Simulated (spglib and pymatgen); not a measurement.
Simulated powder pattern, Cu Kα1, λ = 1.54056 Å (kinematic, ideal powder, no thermal factors, no anomalous dispersion; the 14 strongest lines at most, above 1 %, up to 2θ = 90°):

```
2θ (°)  I/Imax (%)
------  ----------
27.42          6.5
34.70           46
39.17           47
41.65          100
45.54           42
53.98          9.7
58.50          5.6
63.41          8.1
68.11           16
70.97           42
72.67           15
77.11          5.5
85.80           19
88.49          8.1
```

To which candidate does the pattern belong?
A) Co3W3C, Fd-3m, origin choice 1 (No. 227), a = b = c = 11.0964 Å, α = β = γ = 90.00°
B) Pr2WC2, P4₂/mnm (No. 136), a = b = 5.8332 Å, c = 10.5328 Å, α = β = γ = 90.00°
C) Hf9NiW4, P6₃/mmc (No. 194), a = b = 8.7217 Å, c = 8.4820 Å, α = β = 90.00°, γ = 120.00°
D) Ni2W4C, Fd-3m, origin choice 1 (No. 227), a = b = c = 11.2589 Å, α = β = γ = 90.00°

D, Ni2W4C, Fd-3m, origin choice 1 (No. 227), a = b = c = 11.2589 Å, α = β = γ = 90.00°

Other candidates: Co3W3C, DFT-relaxed, Materials Project mp-1192636; Hf9NiW4, DFT-relaxed, Materials Project mp-1192493; Pr2WC2, DFT-relaxed, Materials Project mp-568326.

The structure is the DFT-relaxed one (GGA, GGA+U or r2SCAN) of Materials Project entry mp-974038. By spglib and pymatgen, symprec 0.01 Å.
